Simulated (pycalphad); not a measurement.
# Phase fractions of Al-1.843Zn-0.2203Mg-14.57Cu (wt.%)

Source of the numbers: pycalphad with the COST 507 light-alloy database (1999); pressure 1 atm. The database dates from 1999; later assessments differ in places, in temperatures and in the compounds included. The system is extrapolated from its subsystems; higher-order compounds may be missing. Phase fractions are per mole of atoms. Diffusion is slow at the low end, where real alloys seldom reach equilibrium.

```
T (K)  LIQUID  FCC_A1  ALCU_THETA  LAVES_C14
-----  ------  ------  ----------  ---------
900     1.000       -           -          -
860     0.559   0.441           -          -
820     0.315   0.685           -          -
780         -   0.836       0.164          -
740         -   0.822       0.178          -
700         -   0.813       0.187          -
660         -   0.807       0.193          -
620         -   0.802       0.198          -
580         -   0.800       0.200          -
540         -   0.798       0.202          -
500         -     ___         ___        ___
460         -   0.791       0.204      0.005
420         -     ___       0.204        ___
380         -   0.787       0.205      0.008
```

**Question.** Some entries are withheld; supply them.

**Answer.** 
- 500, FCC_A1: 0.795
- 500, ALCU_THETA: 0.203
- 500, LAVES_C14: 0.002
- 420, FCC_A1: 0.788
- 420, LAVES_C14: 0.007

Database names, with the compositions (at.%) that they take in these runs: ALCU_THETA: Al 67 Cu 32; LAVES_C14: Zn 53-66 Mg 33 Al 1-8 Cu 0-5. FCC_A1 is fcc.
